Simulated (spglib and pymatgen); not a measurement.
Space group C222 (No. 21); a = 4.483 Å, b = 7.731 Å, c = 6.344 Å, α = β = γ = 90.00°

```csv
atom,site,symmetry,x,y,z
V,2b,222,0.0000,0.5000,0.0000
Cr,4k,..2,0.2500,0.2500,0.3356
Si,4g,.2.,0.0000,0.1648,0.0000
Si,8l,1,0.2464,0.0828,0.6659
```

Task: Do the factor-group analysis of the Γ-point phonons.

Result: Point group 222, 9 atoms in the primitive cell, 27 modes. Γ = 5A + 7B1 + 7B2 + 8B3. Acoustic: B1 + B2 + B3. IR active: 6B1 + 6B2 + 7B3. Raman active: 5A + 6B1 + 6B2 + 7B3. Silent: none. (Labels as in phonopy's character tables, standard setting.)

Structure: Materials Project mp-1216563, relaxed with DFT. Analysis: spglib and pymatgen, 0.01 Å.
